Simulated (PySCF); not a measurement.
Calculation: B3LYP-D3(BJ)/def2-TZVP // BP86-D3(BJ)/def2-SVP (PySCF 2.14.0). Gas-phase values, no solvent. One relaxed conformer stands for a flexible species; it need not be the lowest. B3LYP has the VWN-RPA correlation part, as in Gaussian. 

Reference species: [Hf(OH)4] (neutral, multiplicity 1).

```json
{
  "coordination_number": "4",
  "HOMO–LUMO gap": "7.89 eV",
  "HOMO": "-8.12 eV"
}
```

Changed species: [Hf(OH)2(NH2)2] (2 of 4 OH replaced by NH2; the reference has 0 of 4 OH replaced by NH2).

### Question
What does the change do to the coordination number, HOMO–LUMO gap and HOMO?

### Answer
the coordination number hardly moves; the HOMO–LUMO gap decreases by 1.73 eV, to 6.16 eV; the HOMO increases by 1.71 eV, to -6.41 eV.
